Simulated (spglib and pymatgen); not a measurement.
**YbZnAu in Pnma**

Space group Pnma (No. 62); a = 7.140 Å, b = 4.356 Å, c = 8.163 Å, α = 90.00°, β = 90.00°, γ = 90.00°

```tsv
atom	site	symmetry	x	y	z
Yb	4c	.m.	0.0275	0.2500	0.6911
Zn	4c	.m.	0.1556	0.2500	0.0675
Au	4c	.m.	0.2676	0.2500	0.3853
```

Problem. Expand the sites to the full conventional cell.

Solution. 12 atoms, in fractional coordinates:

| atom | x | y | z |
|---|---|---|---|
| Yb | 0.0275 | 0.2500 | 0.6911 |
| Yb | 0.4725 | 0.7500 | 0.1911 |
| Yb | 0.5275 | 0.2500 | 0.8089 |
| Yb | 0.9725 | 0.7500 | 0.3089 |
| Zn | 0.1556 | 0.2500 | 0.0675 |
| Zn | 0.3444 | 0.7500 | 0.5675 |
| Zn | 0.6556 | 0.2500 | 0.4325 |
| Zn | 0.8444 | 0.7500 | 0.9325 |
| Au | 0.2324 | 0.7500 | 0.8853 |
| Au | 0.2676 | 0.2500 | 0.3853 |
| Au | 0.7324 | 0.7500 | 0.6147 |
| Au | 0.7676 | 0.2500 | 0.1147 |

The structure is the DFT-relaxed one (GGA, GGA+U or r2SCAN) of Materials Project entry mp-13027. By spglib and pymatgen, symprec 0.01 Å.
